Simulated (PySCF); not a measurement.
Gas-phase reaction: 3 Zn + C₃H₄ (cyclic) + 5 H ⇌ 3 ZnCH₃

Computed with PySCF (xtb for GFN2) and rigid-rotor harmonic-oscillator thermochemistry at 1 bar. † marks an energy on the PBE0/def2-TZVP geometry and frequencies; other levels use their own. 6-31G* has spherical d functions here. Open shells (unrestricted): H (multiplicity 2), ZnCH₃ (multiplicity 2); the rest are closed-shell singlets. GFN2 has no spin-polarisation term. B3LYP is the form with VWN-RPA correlation. Zn: all electrons, no relativistic terms. ZnCH₃: computed as isolated molecules; such fragments, hydroxides, amides, oligomers or adducts are transient or little studied in the gas. The harmonic model lacks anharmonicity and excited electronic states, which grow with temperature; levels with a mode under 35 cm⁻¹ are left out.

ΔH° and ΔS° at 298 K: B3LYP/6-31G* -1293 kJ, -540 J/K; B3LYP/def2-TZVP† -1114 kJ, -536 J/K; GFN2-xTB -1321 kJ, -518 J/K; HF/6-31G* -1012 kJ, -538 J/K; M06-2X/def2-TZVP† -1123 kJ, -536 J/K.

Question: With the heat capacities included, give log10 K (1 bar) at 1000, 1200, 1400, 1600, 2000 K from B3LYP/6-31G*, B3LYP/def2-TZVP†, GFN2-xTB, HF/6-31G*, M06-2X/def2-TZVP†.

Answer: 
```
T (K)  B3LYP/6-31G*  B3LYP/def2-TZVP†  GFN2-xTB  HF/6-31G*  M06-2X/def2-TZVP†
-----  ------------  ----------------  --------  ---------  -----------------
1000           37.7              28.7      40.5       23.1               29.1
1200           26.1              18.6      28.7       14.0               19.0
1400           17.8              11.4      20.2        7.4               11.7
1600           11.5               6.0      13.8        2.4                6.3
2000            2.7              -1.7       4.8       -4.6               -1.4
```
